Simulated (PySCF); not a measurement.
PySCF input file for Zn(Cl)(GeH3) (ClGeH3Zn), SMILES [Cl][Zn][GeH3], TDA-PBE/def2-SVPD. The structure is a stationary point at B3LYP-D3(BJ)/def2-SVP. The structure was generated by enumeration; whether it is a known compound was not checked.

```python
import numpy as np
from pyscf import gto, scf, dft, tdscf

mol = gto.M(
    atom='''
    Zn   -0.00000000    0.00000000   -0.59739347
    Cl    0.00000000   -0.00000000   -2.73007463
    Ge    0.00000000   -0.00000000    1.79003815
    H     1.24652053    0.71967896    2.35061737
    H    -1.24652054    0.71967897    2.35061737
    H    -0.00000000   -1.43935793    2.35061737
    ''',
    basis='def2-SVPD',
    charge=0,
    spin=0,
    symmetry=True,
    max_memory=1600,
    verbose=4,
)
mf = dft.RKS(mol, xc='pbe').density_fit(auxbasis='def2-universal-jkfit')
mf.grids.level = 3
mf.conv_tol = 1e-9
mf.max_cycle = 100
mf.kernel()
mf.grids = dft.Grids(mol).set(level=1).build(with_non0tab=True)  # coarser grid for the response kernel
td = tdscf.TDA(mf)
td.singlet = True
td.nstates = 10
td.conv_tol = 1e-4
td.positive_eig_threshold = 1e-6
td.kernel(x0=td.get_init_guess(mf, 15))
td.analyze()
tt = tdscf.TDA(mf)
tt.singlet = False
tt.nstates = 4
tt.conv_tol = 1e-4
tt.positive_eig_threshold = 1e-6
tt.kernel(x0=tt.get_init_guess(mf, 9))
tt.analyze(verbose=3)
```

Program output:

```
PySCF version 2.14.0

[INPUT] verbose = 4
[INPUT] num. atoms = 6
[INPUT] num. electrons = 82
[INPUT] charge = 0
[INPUT] spin (= nelec alpha-beta = 2S) = 0
[INPUT] symmetry True subgroup None
[INPUT] Mole.unit = angstrom
[INPUT] Symbol           X                Y                Z      unit          X                Y                Z       unit  Magmom
[INPUT]  1 Zn     0.000000000000   0.000000000000  -0.597393470000 AA    0.000000000000   0.000000000000  -1.128910046904 Bohr   0.0
[INPUT]  2 Cl     0.000000000000   0.000000000000  -2.730074630000 AA    0.000000000000   0.000000000000  -5.159093350323 Bohr   0.0
[INPUT]  3 Ge     0.000000000000   0.000000000000   1.790038150000 AA    0.000000000000   0.000000000000   3.382681856023 Bohr   0.0
[INPUT]  4 H      1.246520530000   0.719678960000   2.350617370000 AA    2.355582410348   1.359996132012   4.442023052945 Bohr   0.0
[INPUT]  5 H     -1.246520540000   0.719678970000   2.350617370000 AA   -2.355582429245   1.359996150909   4.442023052945 Bohr   0.0
[INPUT]  6 H      0.000000000000  -1.439357930000   2.350617370000 AA    0.000000000000  -2.719992282921   4.442023052945 Bohr   0.0

nuclear repulsion = 456.170147037653
point group symmetry = C3v, use subgroup Cs
symmetry origin: [-2.30454404e-10  5.41572207e-18  2.30454409e-09]
symmetry axis x: [ 8.66025403e-01 -5.00000002e-01  8.03299176e-11]
symmetry axis y: [-9.27569876e-11  2.00453379e-17  1.00000000e+00]
symmetry axis z: [-5.00000002e-01 -8.66025403e-01 -4.63784766e-11]
num. orbitals of irrep A' = 82
num. orbitals of irrep A" = 41
number of shells = 49
number of NR pGTOs = 231
number of NR cGTOs = 123
basis = def2-SVPD
ecp = {}


[settings echo left out]
init E= -4316.03860903672
HOMO (A') = -0.268801822366723  LUMO (A') = -0.0693158722839256  gap/eV = 5.42829
cycle= 1 E= -4316.90667568883  delta_E= -0.868  |g|= 0.933  |ddm|= 2.77
HOMO (A') = -0.221726717793578  LUMO (A') = -0.094278514510819  gap/eV = 3.46804
cycle= 2 E= -4316.54459073955  delta_E= 0.362  |g|= 1.64  |ddm|= 2.84
HOMO (A') = -0.257071603845329  LUMO (A') = -0.0655971760427985  gap/eV = 5.21028
cycle= 3 E= -4317.01840010909  delta_E= -0.474  |g|=  0.2  |ddm|= 2.16
HOMO (A') = -0.266332255306041  LUMO (A') = -0.0681139000516513  gap/eV = 5.39380
cycle= 4 E= -4317.02957619402  delta_E= -0.0112  |g|= 0.0568  |ddm|= 0.335
HOMO (A') = -0.26826838505245  LUMO (A') = -0.0697149994375105  gap/eV = 5.40291
cycle= 5 E= -4317.03036909141  delta_E= -0.000793  |g|= 0.026  |ddm|= 0.0854
HOMO (A') = -0.267739761652491  LUMO (A') = -0.0691885328819153  gap/eV = 5.40285
cycle= 6 E= -4317.03045136023  delta_E= -8.23e-05  |g|= 0.00408  |ddm|= 0.0226
HOMO (A') = -0.267249062277729  LUMO (A') = -0.0689474650238615  gap/eV = 5.39606
cycle= 7 E= -4317.0304565358  delta_E= -5.18e-06  |g|= 0.000888  |ddm|= 0.00785
HOMO (A') = -0.267326481459072  LUMO (A') = -0.0689863783012102  gap/eV = 5.39711
cycle= 8 E= -4317.03045677355  delta_E= -2.38e-07  |g|= 0.000129  |ddm|= 0.0019
HOMO (A') = -0.267321681874831  LUMO (A') = -0.0689844662070267  gap/eV = 5.39703
cycle= 9 E= -4317.03045677935  delta_E= -5.81e-09  |g|= 1.94e-05  |ddm|= 0.000267
HOMO (A') = -0.267322055939776  LUMO (A') = -0.0689840715498834  gap/eV = 5.39705
cycle= 10 E= -4317.03045677947  delta_E= -1.12e-10  |g|= 6.34e-06  |ddm|= 3.13e-05
HOMO (A') = -0.267322420948192  LUMO (A') = -0.0689846456640721  gap/eV = 5.39705
Extra cycle  E= -4317.03045677946  delta_E= 8.19e-12  |g|= 6.84e-06  |ddm|= 1.75e-05
converged SCF energy = -4317.03045677946
tot grids = 28592
Overwritten attributes  positive_eig_threshold  of <class 'pyscf.tdscf.rks.TDA'>


******** <class 'pyscf.tdscf.rks.TDA'> for <class 'pyscf.df.df_jk.DFSymAdaptedRKS'> ********
nstates = 10 singlet
deg_eia_thresh = 1.000e-03
wfnsym = None
conv_tol = 0.0001
eigh lindep = 1e-12
eigh level_shift = 0
eigh max_cycle = 100


Excitation energies (eV)
[5.6826697  5.68267013 5.72179317 5.76410103 5.76410533 5.94052595
 5.96113952 5.96114648 6.51277234 6.83586394]

** Singlet excitation energies and oscillator strengths **
Excited State   1:  ???      5.68267 eV    218.18 nm  f=0.0055
      40 -> 42       -0.69035
      41 -> 44       -0.14408
Excited State   2:  ???      5.68267 eV    218.18 nm  f=0.0055
      39 -> 42       -0.69035
      41 -> 43       -0.14408
Excited State   3:  ???      5.72179 eV    216.69 nm  f=0.0000
      39 -> 44        0.49999
      40 -> 43       -0.50001
Excited State   4:  ???      5.76410 eV    215.10 nm  f=0.0001
      39 -> 44       -0.49883
      40 -> 43       -0.49881
Excited State   5:  ???      5.76411 eV    215.10 nm  f=0.0001
      39 -> 43        0.49882
      40 -> 44       -0.49882
Excited State   6:  ???      5.94053 eV    208.71 nm  f=0.0973
      39 -> 43        0.34031
      40 -> 44        0.34033
      41 -> 42       -0.48687
Excited State   7:  ???      5.96114 eV    207.99 nm  f=0.0574
      36 -> 44        0.12747
      40 -> 42        0.14050
      41 -> 44       -0.66658
Excited State   8:  ???      5.96115 eV    207.99 nm  f=0.0574
      36 -> 43       -0.12748
      39 -> 42       -0.14050
      41 -> 43        0.66658
Excited State   9:  ???      6.51277 eV    190.37 nm  f=0.5820
      36 -> 42       -0.18410
      37 -> 43        0.10667
      38 -> 44       -0.10667
      39 -> 43       -0.31448
      40 -> 44       -0.31448
      41 -> 42       -0.41447
      41 -> 45       -0.20902
      41 -> 49        0.10254
Excited State  10:  ???      6.83586 eV    181.37 nm  f=0.0136
      37 -> 44        0.23594
      38 -> 42        0.62062
      38 -> 43       -0.23614

** Transition electric dipole moments (AU) **
state          X           Y           Z        Dip. S.      Osc.
  1         0.0991      0.1716      0.0000      0.0393      0.0055
  2         0.1716     -0.0991      0.0000      0.0393      0.0055
  3         0.0000      0.0000     -0.0000      0.0000      0.0000
  4         0.0134      0.0231      0.0000      0.0007      0.0001
  5         0.0232     -0.0134     -0.0000      0.0007      0.0001
  6         0.0002     -0.0001     -0.8175      0.6683      0.0973
  7        -0.3134     -0.5428      0.0000      0.3929      0.0574
  8         0.5428     -0.3134      0.0002      0.3929      0.0574
  9         0.0000     -0.0000     -1.9098      3.6473      0.5820
 10        -0.1425     -0.2469     -0.0000      0.0813      0.0136

** Transition velocity dipole moments (imaginary part, AU) **
state          X           Y           Z        Dip. S.      Osc.
  1         0.0285      0.0493      0.0000      0.0032      0.0104
  2         0.0493     -0.0285      0.0000      0.0032      0.0104
  3         0.0000      0.0000      0.0000      0.0000      0.0000
  4         0.0023      0.0040      0.0000      0.0000      0.0001
  5         0.0040     -0.0023     -0.0000      0.0000      0.0001
  6         0.0000     -0.0000     -0.1704      0.0291      0.0887
  7        -0.0091     -0.0158      0.0000      0.0003      0.0010
  8         0.0158     -0.0091      0.0001      0.0003      0.0010
  9         0.0000      0.0000     -0.3213      0.1032      0.2876
 10        -0.0395     -0.0685      0.0000      0.0063      0.0166

** Transition magnetic dipole moments (imaginary part, AU) **
state          X           Y           Z
  1        -0.3762      0.2172     -0.0000
  2         0.2172      0.3762     -0.0000
  3        -0.0000      0.0000      0.0589
  4        -0.0116      0.0067     -0.0000
  5         0.0067      0.0116     -0.0000
  6        -0.0001     -0.0001     -0.0000
  7        -0.3481      0.2010      0.0000
  8        -0.2009     -0.3481     -0.0003
  9         0.0002     -0.0001      0.0000
 10        -0.0217      0.0125     -0.0001


******** <class 'pyscf.tdscf.rks.TDA'> for <class 'pyscf.df.df_jk.DFSymAdaptedRKS'> ********
nstates = 4 triplet
deg_eia_thresh = 1.000e-03
wfnsym = None
conv_tol = 0.0001
eigh lindep = 1e-12
eigh level_shift = 0
eigh max_cycle = 100


Excitation energies (eV)
[5.09373347 5.14618944 5.14621374 5.4395271 ]

** Triplet excitation energies and oscillator strengths **
Excited State   1:  ???      5.09373 eV    243.41 nm  f=0.0000
Excited State   2:  ???      5.14619 eV    240.92 nm  f=0.0000
Excited State   3:  ???      5.14621 eV    240.92 nm  f=0.0000
Excited State   4:  ???      5.43953 eV    227.93 nm  f=0.0000
```

Self-consistency was reached.

Cost: very roughly 30 core-seconds.
